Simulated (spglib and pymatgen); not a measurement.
Simulated powder pattern, Co Kα, λ = 1.79026 Å (kinematic, ideal powder, no thermal factors, no anomalous dispersion; the 14 strongest lines at most, above 1 %, up to 2θ = 90°):

```csv
2θ (°),I/Imax (%)
32.61,2.3
38.92,12
41.63,100
45.63,24
46.79,12
51.65,35
52.71,32
72.33,20
73.11,3.9
74.07,20
77.77,4.9
81.52,8.7
83.55,5.5
86.06,21
```

### Question
Pick the candidate that matches the pattern.
A. ZrNbCo4, F-43m (No. 216), a = b = c = 6.8188 Å, α = β = γ = 90.00°
B. Zr4FeCo, I422 (No. 97), a = b = 6.2879 Å, c = 5.6828 Å, α = β = γ = 90.00°
C. HoZrCo4, F-43m (No. 216), a = b = c = 7.0179 Å, α = β = γ = 90.00°
D. Zr4CoNi, I422 (No. 97), a = b = 6.3766 Å, c = 5.3743 Å, α = β = γ = 90.00°

### Answer
D, Zr4CoNi, I422 (No. 97), a = b = 6.3766 Å, c = 5.3743 Å, α = β = γ = 90.00°

Other candidates: HoZrCo4, DFT-relaxed, Materials Project mp-1223821; ZrNbCo4, DFT-relaxed, Materials Project mp-1215214; Zr4FeCo, DFT-relaxed, Materials Project mp-1215368.

Structure: Materials Project mp-1215379, relaxed with DFT. By spglib and pymatgen, symprec 0.01 Å.
